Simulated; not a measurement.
# 1T-SnTe2 monolayer in a perpendicular field, part 2 of 2

What dipole does a perpendicular field induce in the 1T-SnTe2 monolayer? A positive field points along +c.

Plane-wave DFT, PBE-D3(BJ), built-in PAW.

So far. Step 2 (Relaxation): The lattice constant a goes from 3.785 to 4.068 Å.

## Step 3: Atoms held, field 0

A sawtooth potential applies the field, turning back in the middle of the vacuum. With the dipole correction the typed value is the field outside the slab. The induced dipole is small, so the SCF threshold is tight.

The cell differs from the one that the last finished run ended in (c 37.002 → 21.584 Å).

File input.yaml:

```yaml
crystal:
  lattice:
    - [4.0679235167, 0.0, 0.0]
    - [-2.0339617584, 3.5229251061, 0.0]
    - [0.0, 0.0, 21.583765772]
  atoms:
    - { symbol: Te, position: [0.6666666667, 0.3333333333, 0.4169800625] }
    - { symbol: Sn, position: [0.0, 0.0, 0.5] }
    - { symbol: Te, position: [0.3333333333, 0.6666666667, 0.5830199375] }
kpoints:
  mp_grid: { grid: [12, 12, 1] }
  band_path:
    path: [[0, 0, 0], [0.5, 0, 0], [0.33333333, 0.33333333, 0], [0, 0, 0]]
    npoints: 16
hamiltonian:
  xc: pbe
  dispersion: d3bj
scf:
  occupations: { method: fermi_dirac, width: 0.02585 }
  convergence: { dr2_threshold: 1.0e-10 }
efield:
  axis: 3
  dipole_correction: true
  ramp_position: 0.97
  ramp_width: 0.06
  amplitude: 0
output:
  dos: { projected: true, e_range: [-6, 5] }
  write_potential: true
  write_density: true
  volumetric_format: npy
  elf: true
```

Started as:

```bash
$ dft run input.yaml --threads 2 --pin off --max-ram 3072MiB --backend cpu --events-out ev --progress --plain --runs-dir out
```

Numbers of over 12 decimals in the logs are rounded to 6 here.

Output:

```text
[...]
Crystal: 3 atoms, lattice volume = 309.317 Å³
Basis set: ecut = 420 eV, 6037 PW (Γ)
Bands: 28, of which v1, the nominal top of the filled ones, is band 23 counted from 1 (22 counted from 0)
Symmetry: 6 space group operations
k-points: 19 of 144 (time reversal used)
[...]
SCF iter   1: F=—  HF=-19985.216468 eV  |F-HF|=—  |Δ(HF+E_count)|=         —  Δρ=1.20e-3  dr2=1.80e-2  ethr=1.77e-3  p=0.000 e·Å  D=2.23e-14 V/Å  ΔV_dip=-0.00 eV  dr2_dipole=2.63e-9  V_vac-E_F(+/−)=4.89/4.89 eV  ⟨swp⟩=10.0  Hψ=2915  notcnv=0
efield: sawtooth ramp at fractional position 0.9700 (set: `efield.ramp_position`, or a place that a band, a saddle search or an elastic batch's reference lends), width 0.0600; the density the first Hamiltonian is built on has a dipole p = 0.000 e·Å; the dipole correction subtracts the counter field D = 2.23e-14 V/Å, which shifts the + side's vacuum level by -0.00 eV against the − side's; the planar-averaged density in the ramp window peaks in size at 6.4e-6 e/Å³
[...]
SCF iter   2: F=—  HF=-19985.221737 eV  |F-HF|=—  |Δ(HF+E_count)|=   5.27e-3  Δρ=1.36e-3  dr2=2.96e-2  ethr=3.92e-5  p=0.000 e·Å  D=1.32e-5 V/Å  ΔV_dip=-0.00 eV  dr2_dipole=2.08e-10  V_vac-E_F(+/−)=5.11/5.11 eV  ⟨swp⟩=3.2  Hψ=1410  notcnv=0  defer=10
[...]
SCF iter   9: F=-19985.215846 eV  HF=-19985.215846 eV  |F-HF|=2.55e-11  |Δ(HF+E_count)|=  2.15e-10  Δρ=3.52e-8  dr2=4.65e-12  ethr=1.00e-12  p=0.000 e·Å  D=4.68e-8 V/Å  ΔV_dip=-0.00 eV  dr2_dipole=9.63e-14  V_vac-E_F(+/−)=5.01/5.01 eV  ⟨swp⟩=7.4  Hψ=1581  notcnv=0
SCF 1 converged in 9 iterations: F = -19985.215846 eV  dr2 = 4.65e-12
[...]
NSCF: frozen V_eff on 49 k-points
efield: sawtooth ramp at fractional position 0.9700 (kept from the solve that this one continues, or follows in the run), width 0.0600; the density the first Hamiltonian is built on has a dipole p = 0.000 e·Å; the dipole correction subtracts the counter field D = 4.68e-8 V/Å, which shifts the + side's vacuum level by -0.00 eV against the − side's; the planar-averaged density in the ramp window peaks in size at 4.5e-6 e/Å³
WARN: The output density's exchange-correlation potential varies sharply where the density is thin. Do not read a vacuum level from v_tot or v_xc, or from such a field of the output density. On a cell that repeats whose density bears no net charge and no dipole along the vacuum's axis use v_es (v_loc + v_h of the components); under efield.dipole_correction with no amplitude use v_es + v_field, which holds any externa [...]
SCF converged after 9 iterations
Free energy (F): -19985.215846 eV
[...]
Internal energy: -19985.212539 eV  (E = F + TS)
E sigma→0 (E₀):  -19985.214193 eV
Entropy (-TS):   -0.003307 eV (-1.102 meV/atom)
Fermi energy:    -0.756813 eV
Dipole field:    D = -0.000000 V/Å  (p = -0.000000 e·Å, saw-weighted, corrected)
Work function:   Φ+ = 5.0069 eV   Φ− = 5.0069 eV
Levels:          The Fermi level and band energies are counted from a zero that moves with the ramp; work functions are not
[...]
--- Band table (eV; the first three rows and the last of 19) ---
  k-point 0: bands = [... 19 lower, -1.2365, -1.2365, -0.7612, -0.7612, 0.2062, 1.9470, 2.5434, 2.5434, ... 1 higher]
  k-point 1: bands = [... 19 lower, -1.9499, -1.4767, -1.1921, -0.7129, 0.6057, 2.2171, 2.6161, 2.6942, ... 1 higher]
  k-point 2: bands = [... 19 lower, -2.4116, -1.9435, -1.9156, -0.7556, 0.6325, 2.2657, 3.0378, 3.3712, ... 1 higher]
  k-point 18: bands = [... 19 lower, -4.4632, -4.2950, -1.9991, -1.9991, -0.2067, 3.1011, 3.1011, 4.0186, ... 1 higher]
```

Run time: 30 s. Hardware: 2 threads of Arm Neoverse N1, shared host; peak memory 0.6 GiB; 59 s of CPU time.

The column dr2 measures how far the density is from self-consistency, as an energy; F and HF (Harris–Foulkes) agree once it is small.

This step gave:

- energy at zero smearing: -19985.2142 eV
- work function, upper face: 5.007 eV
- dipole along the normal: -4.94e-7 e·Å

Running mean over a fixed 2.7 Å (it still follows the layers) of the planar mean; the ramp of the sawtooth is left out. The electron's electrostatic potential energy less the Fermi level by z:

z (Å), electron's electrostatic potential energy less the Fermi level (eV) and a bar from the least value:
```
     2.88       5.01 ##############################
     3.31       5.01 ##############################
     3.74       5.01 ##############################
     4.17       5.01 ##############################
     4.60       5.01 ##############################
     5.04       5.00 ##############################
     5.47       4.99 ##############################
     5.90       4.95 ##############################
     6.33       4.83 #############################
     6.76       4.42 ############################
     7.19       3.51 ########################
     7.63       2.80 #####################
     8.06       2.04 ##################
     8.49       0.82 #############
     8.92      -0.39 ########
     9.35      -1.18 #####
     9.78      -1.37 ####
    10.22      -1.78 ###
    10.65      -2.44 
    10.94      -2.44 
    11.37      -1.78 ###
    11.80      -1.37 ####
    12.23      -1.18 #####
    12.66      -0.39 ########
    13.09       0.82 #############
    13.53       2.04 ##################
    13.96       2.80 #####################
    14.39       3.51 ########################
    14.82       4.42 ############################
    15.25       4.83 #############################
    15.68       4.95 ##############################
    16.12       4.99 ##############################
    16.55       5.00 ##############################
    16.98       5.01 ##############################
    17.41       5.01 ##############################
    17.84       5.01 ##############################
    18.27       5.01 ##############################
    18.71       5.01 ##############################
```

The density of states has structure finer than the step of the table below, so its rows give means over 0.25 eV, whole bins alone (the curve runs from -6 to 1.99 eV). Peaks (eV: height): -5.940: 5.91, -3.990: 3.80, -2.690: 7.76, -1.700: 2.87, -1.200: 10.5, -0.760: 4.04, 0.620: 4.46.

Table of density of states by energy, zero at the Fermi level; means over each step:

```tsv
energy (eV)	density of states (states/eV a cell)
-4.75	0
-4.50	0.427
-4.25	1.56
-4.00	2.10
-3.75	1.05
-3.50	1.39
-3.25	1.68
-3.00	2.23
-2.75	3.61
-2.50	2.18
-2.25	2.15
-2.00	1.62
-1.75	1.74
-1.50	2.81
-1.25	5.12
-1.00	2.77
-0.75	2.93
-0.50	2.40
-0.25	1.46
0.00	1.50
0.25	0.925
0.50	1.77
0.75	1.60
1.00	1.10
1.25	1.01
1.50	0.770
1.75	0
```

Projected DOS per atom over height of the atomic layer and energy from the Fermi level. Layers: Te Sn Te from below.

Values in states/eV, 22 rows by 3 columns, each cell a mean:
```
0.00 0.00 0.00
0.29 0.27 0.29
0.33 0.31 0.33
0.65 0.52 0.65
0.36 0.30 0.36
0.56 0.19 0.56
0.93 0.07 0.93
1.32 0.14 1.32
1.98 0.27 1.98
1.30 0.26 1.30
0.67 0.37 0.67
0.70 0.56 0.70
1.04 0.76 1.04
0.89 0.73 0.89
0.55 0.53 0.55
0.39 0.38 0.39
0.60 0.66 0.60
0.34 0.40 0.34
0.00 0.00 0.00
0.00 0.00 0.00
0.00 0.00 0.00
0.19 0.22 0.19
```
Columns: height of the atomic layer (Å) from 9 to 12.6; rows upwards: energy from the Fermi level (eV) from -5.96 to 1.96.

The electronic bands at the labelled points (eV, zero at the Fermi level):

```tsv
point	band 20	band 21	band 22	band 23	band 24	band 25	band 26	band 27
Γ	-0.48	-0.48	0.00	0.00	0.96	2.70	3.30	3.30
halfway	-2.17	-1.59	-1.27	-0.14	0.83	3.27	4.10	4.24
M	-2.65	-2.22	-1.23	-0.47	-0.22	3.12	3.74	4.17
halfway	-3.15	-2.81	-1.19	-1.16	0.50	3.73	3.85	4.33
K	-3.71	-3.54	-1.24	-1.24	0.55	3.86	3.86	4.78
halfway	-2.98	-1.78	-1.17	-0.76	1.25	3.37	4.05	4.42
Γ	-0.48	-0.48	0.00	0.00	0.96	2.70	3.30	3.30
```

Electrostatic potential energy in the ca plane at fractional y = 0.000, with atoms of Sn within 0.2 Å of it. With pseudopotentials it is smooth inside the atoms' cores, unlike the true potential.

Ten even steps from '0' (-15 eV) to '9' (4 eV), each cell a mean:
```
99999999999999999999860399405899999999999999
99999999999999999999873022027899999999999999
99999999999999999988876311367888999999999999
99999999999999999877677766777677899999999999
99999999999999999865567888876556899999999999
99999999999999999865467888876456899999999999
99999999999999999876667777776667899999999999
99999999999999999987777544577778999999999999
99999999999999999998874100147889999999999999
99999999999999999999861167116899999999999999
99999999999999999999850599505899999999999999
```
Columns run along c (16.0 Å, from fractional 0.09 to 0.83 of the cell; values clipped at the 3rd and 97th percentile), rows up along a (4.1 Å). Atoms in or near the plane, at fractional coordinates: Sn at (0.50, 0.00).

ELF in the ca plane at fractional y = 0.000, with atoms of Sn within 0.2 Å of it. It is the smooth field of the valence electrons, not physical close to the nuclei.

Ten even steps from '0' (0.00) to '9' (0.72), each cell a mean:
```
00000000000000000001233200233210000000000000
00000000000000000122344322344322100000000000
00000000000000013456665444456665431000000000
00000000000000136888886433468888864100000000
00000000000001258998887422478889985310000000
00000000000001368998887421378889986310000000
00000000000000247998887433478889975210000000
00000000000000124677776443467777642100000000
00000000000000001234454433445443210000000000
00000000000000000011233311243211000000000000
00000000000000000000233100133200000000000000
```
Columns run along c (16.0 Å, from fractional 0.09 to 0.83 of the cell), rows up along a (4.1 Å). Atoms in or near the plane, at fractional coordinates: Sn at (0.50, 0.00).

Valence density in the ca plane at fractional y = 0.000, with atoms of Sn within 0.2 Å of it. It is the smooth field of the valence electrons, not physical close to the nuclei.

Values in units of 1e0 e/Å³, 6 rows by 16 columns, each cell a mean:
```
0.0 0.0 0.0 0.0 0.0 0.0 0.0 0.1 2.6 4.0 0.2 0.0 0.0 0.0 0.0 0.0
0.0 0.0 0.0 0.0 0.0 0.0 0.1 0.2 0.3 0.4 0.2 0.1 0.0 0.0 0.0 0.0
0.0 0.0 0.0 0.0 0.0 0.0 0.2 0.3 0.1 0.1 0.3 0.2 0.0 0.0 0.0 0.0
0.0 0.0 0.0 0.0 0.0 0.0 0.1 0.3 0.2 0.1 0.3 0.2 0.0 0.0 0.0 0.0
0.0 0.0 0.0 0.0 0.0 0.0 0.1 0.2 0.5 0.7 0.2 0.1 0.0 0.0 0.0 0.0
0.0 0.0 0.0 0.0 0.0 0.0 0.0 0.1 3.8 6.0 0.2 0.0 0.0 0.0 0.0 0.0
```
Columns run along c (16.0 Å, from fractional 0.09 to 0.83 of the cell), rows up along a (4.1 Å). Atoms in or near the plane, at fractional coordinates: Sn at (0.50, 0.00).

The work function of the upper face is 5.01 eV.

## Step 4: Atoms held, field 0.1 V/Å

input.yaml: that of step 3 with these lines changed.

```diff
@@ -25,5 +25,4 @@
   ramp_width: 0.06
-  amplitude: 0
+  amplitude: 0.1
 output:
-  dos: { projected: true, e_range: [-6, 5] }
   write_potential: true
@@ -31,2 +30 @@
   volumetric_format: npy
-  elf: true
```

Output:

```text
[...]
Crystal: 3 atoms, lattice volume = 309.317 Å³
Basis set: ecut = 420 eV, 6037 PW (Γ)
Bands: 28, of which v1, the nominal top of the filled ones, is band 23 counted from 1 (22 counted from 0)
Symmetry: 6 space group operations
k-points: 19 of 144 (time reversal used)
[...]
k-point 0: bands = [... 19 lower, -1.2371, -1.2371, -0.7617, -0.7617, 0.2054, 1.9462, 2.5428, 2.5428, ... 1 higher]
  k-point 1: bands = [... 19 lower, -1.9505, -1.4773, -1.1926, -0.7135, 0.6049, 2.2158, 2.6145, 2.6936, ... 1 higher]
  k-point 2: bands = [... 19 lower, -2.4122, -1.9440, -1.9162, -0.7561, 0.6319, 2.2633, 3.0372, 3.3656, ... 1 higher]
  k-point 18: bands = [... 19 lower, -4.4635, -4.2956, -2.0044, -1.9948, -0.2073, 3.0986, 3.1021, 4.0177, ... 1 higher]
[key lines of the parts left out:]
SCF converged after 10 iterations
Free energy (F): -19985.218292 eV
Fermi energy:    -0.757378 eV
Dipole field:    D = 0.028616 V/Å  (p = 0.048915 e·Å, saw-weighted, corrected)
```

It took 29 s on 2 threads; peak memory 0.55 GiB; 57 s of CPU time.

The dipole is 0.0489 e·Å.

## Step 5: Single point, field -0.1 V/Å

input.yaml: that of step 4 with these lines changed.

```diff
@@ -25,3 +25,3 @@
   ramp_width: 0.06
-  amplitude: 0.1
+  amplitude: -0.1
 output:
```

Output:

```text
[...]
Crystal: 3 atoms, lattice volume = 309.317 Å³
Basis set: ecut = 420 eV, 6037 PW (Γ)
Bands: 28, of which v1, the nominal top of the filled ones, is band 23 counted from 1 (22 counted from 0)
Symmetry: 6 space group operations
k-points: 19 of 144 (time reversal used)
[...]
k-point 0: bands = [... 19 lower, -1.2371, -1.2371, -0.7617, -0.7617, 0.2054, 1.9462, 2.5428, 2.5428, ... 1 higher]
  k-point 1: bands = [... 19 lower, -1.9505, -1.4773, -1.1926, -0.7135, 0.6049, 2.2158, 2.6145, 2.6936, ... 1 higher]
  k-point 2: bands = [... 19 lower, -2.4122, -1.9440, -1.9162, -0.7561, 0.6319, 2.2633, 3.0372, 3.3656, ... 1 higher]
  k-point 18: bands = [... 19 lower, -4.4635, -4.2956, -2.0044, -1.9948, -0.2073, 3.0986, 3.1021, 4.0177, ... 1 higher]
[key lines of the parts left out:]
SCF converged after 10 iterations
Free energy (F): -19985.218292 eV
Fermi energy:    -0.757378 eV
Dipole field:    D = -0.028616 V/Å  (p = -0.048916 e·Å, saw-weighted, corrected)
```

Elapsed: 29 s, on 2 threads; peak memory 0.55 GiB.

The dipole is -0.0489 e·Å.

## Step 6: Response, atoms held

This step: plane-wave DFT, PBE-D3(BJ), built-in PAW; response to a field along the normal, atoms held.

The dipoles give the slope, and the difference of two potentials shows where the field is screened.

Numbers from this step:

* equivalent conductor thickness p/(ε₀AE): 6.176 Å
* distance between the outer atoms: 3.584 Å

Dipole of the cell against applied field:

```tsv
applied field (V/Å)	dipole of the cell (e·Å)
-0.1000	-0.0489
0.0000	-4.9e-7
0.1000	0.0489
```

Local field over the applied field, running mean. From the potentials at -0.1 and 0.1 V/Å; running mean over 2.5 Å. Local field over applied field against z:

```tsv
z (Å)	local field over applied field
4.5	0.997
5.0	0.992
5.5	0.979
6.0	0.944
6.5	0.870
7.0	0.740
7.5	0.572
8.0	0.395
8.5	0.227
9.0	0.101
9.5	0.0429
10.0	0.0272
10.5	0.0191
11.0	0.0182
11.5	0.0257
12.0	0.0390
12.5	0.0865
13.0	0.202
13.5	0.365
14.0	0.543
14.5	0.713
15.0	0.852
15.5	0.935
16.0	0.975
16.5	0.991
17.0	0.997
17.5	0.999
```

Electrons, planar mean, per unit field. Table of induced electron density by z:

```tsv
z (Å)	induced electron density (e/Å³ per V/Å)
4.5	1.1e-5
5.0	3.5e-5
5.5	1.0e-4
6.0	2.8e-4
6.5	7.0e-4
7.0	0.00160
7.5	0.00295
8.0	0.00315
8.5	0.00132
9.0	7.6e-4
9.5	4.4e-4
10.0	-5.8e-4
10.5	-5.3e-4
11.0	3.8e-4
11.5	7.5e-4
12.0	-3.7e-4
12.5	-6.6e-4
13.0	-0.00118
13.5	-0.00292
14.0	-0.00313
14.5	-0.00181
15.0	-8.1e-4
15.5	-3.2e-4
16.0	-1.2e-4
16.5	-4.2e-5
17.0	-1.4e-5
17.5	-4.4e-6
```

By hand: between -0.1 and 0.1 V/Å the dipole changes by 0.09783 e·Å, a slope of 0.4892 e·Å²/V. A perfect conductor of thickness t has p = ε₀AEt, so t = 180.95 × 0.4892 / 14.331 = 6.18 Å (e/ε₀ = 180.95 V·Å, A in Å²).

The induced dipole is that of a conductor 6.18 Å thick.

## Step 7: Results

```
gap without field                          : none
work function, upper face                  : 5.01 eV
equivalent conductor thickness, atoms held : 6.18 Å
```

**Reading.** The induced dipole equals that of a perfect conductor 6.18 Å thick, while the outer atoms lie 3.58 Å apart. There is no gap over 0.03 eV, with or without the field. Spin-orbit coupling is left out, which matters for the bands of elements this heavy.

[Logs are printed without paths, hosts, clocks, repeated set-up lines and the standing remarks that a program may print on its own settings, such as how far it seeks lower states.]

[Hosts, paths, dates, database ids (printed as entryN), source tags and the programs' standing remarks are cut or masked in the printed files.]

[Maps of the electrostatic potential energy from the program leave out the sawtooth potential of an applied field or a dipole correction, so their vacuum need not be flat; planar profiles and work functions include it.]

[The density of states shown here was stored with 400 of the rows of the run's finer table, so its peaks can read low, often by over a quarter, or be missed, and its means over a window can be off by a tenth or more.]
